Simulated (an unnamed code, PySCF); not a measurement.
Caution: the highest occupied level lies above zero, so the state may not be bound. This triplet is an excited state, 1.74 eV above the relaxed singlet at the level frozen-core CCSD(T)/aug-cc-pVTZ // PBE0-D3(BJ)/def2-TZVPD (unnamed code).

Cartesian coordinates (Å):
SMILES: [NH2][Al-][F]
```xyz
5

N     -0.6975     0.1734    -0.1156
Al     0.9303    -0.4899     0.4742
F      2.3184     0.0394    -0.3781
H     -1.2028     0.7727     0.5219
H     -1.3484    -0.4956    -0.5025
```
Charge -1, spin multiplicity 3.

Question: Predict the highest occupied spin orbital and total energy from PBE-D3(BJ)/def2-TZVPD // PBE0-D3(BJ)/def2-TZVPD (PySCF).

Answer: 
```
Property                             Result
-----------------------------  ------------
highest occupied spin orbital       2.61 eV
total energy                   -398.0690 Ha
```
